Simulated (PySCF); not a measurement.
Gas-phase reaction: 2 SnF₃ + SnH₂ + 4 H = 3 SnH₂F₂

Computed with PySCF and rigid-rotor harmonic-oscillator thermochemistry at 1 bar. † marks an energy on the PBE0/def2-TZVP geometry and frequencies; other levels use their own. MP2 and CCSD(T) freeze the core. Open shells (unrestricted): SnF₃ (multiplicity 2), H (multiplicity 2); the rest are closed-shell singlets. Sn: scalar-relativistic def2 core potential, no spin-orbit coupling. SnF₃, SnH₂, SnH₂F₂: computed as isolated molecules; such fragments, hydroxides, amides, oligomers or adducts are transient or little studied in the gas. MP2 isn't extrapolated to the basis-set limit; its ΔH°(298 K) is -1073.9 kJ in def2-SVP and -1112.0 kJ in def2-TZVPP. CCSD(T) isn't extrapolated to the basis-set limit; its ΔH°(298 K) is -1114.0 kJ in def2-SVP and -1158.5 kJ in def2-TZVPP. The harmonic model lacks anharmonicity and excited electronic states, which grow with temperature; levels with a mode under 35 cm⁻¹ are left out.

| level | ΔE electronic, kJ | ΔH°(298 K), kJ | ΔS°(298 K), J/K | ΔG°(1400 K), kJ |
|---|---|---|---|---|
| CCSD(T)/def2-TZVPP† | -1219 | -1159 | -444 | -505 |
| M06-2X/def2-TZVP† | -1179 | -1119 | -444 | -465 |
| MP2/def2-SVP† | -1134 | -1074 | -444 | -421 |
| MP2/def2-TZVPP† | -1173 | -1112 | -444 | -459 |
| PBE0/def2-QZVP† | -1161 | -1101 | -444 | -447 |
| PBE0/def2-SVP† | -1152 | -1092 | -444 | -438 |
| PBE0/def2-TZVP | -1158 | -1097 | -444 | -444 |
| LDA/def2-TZVP† | -1277 | -1216 | -444 | -563 |
| ωB97M-V/def2-TZVP† | -1201 | -1141 | -444 | -487 |
ΔH° is lowest at LDA/def2-TZVP† and highest at MP2/def2-SVP†. No reference value is set beside these.
